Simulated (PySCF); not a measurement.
Gas-phase reaction: 2 SbH₃ = 2 Sb + 3 H₂

Computed with PySCF and rigid-rotor harmonic-oscillator thermochemistry at 1 bar. † marks an energy on the PBE0/def2-TZVP geometry and frequencies; other levels use their own. Open shells (unrestricted): Sb (multiplicity 4); the rest are closed-shell singlets. B3LYP is the form with VWN-RPA correlation. Sb: scalar-relativistic def2 core potential, no spin-orbit coupling.

ωB97X-V/def2-TZVP† gives ΔH°(298 K) = 334 kJ.

Question: What do PBE/def2-SVP, B3LYP/def2-TZVP†, PBE/def2-TZVP† give?

Answer: PBE/def2-SVP: 320 kJ; B3LYP/def2-TZVP†: 284 kJ; PBE/def2-TZVP†: 306 kJ. For scale, ΔH°(298 K) is 334 kJ at this level, 279 kJ at ωB97M-V/def2-TZVP†, and runs from 16 to 466 kJ over the 18 levels computed.
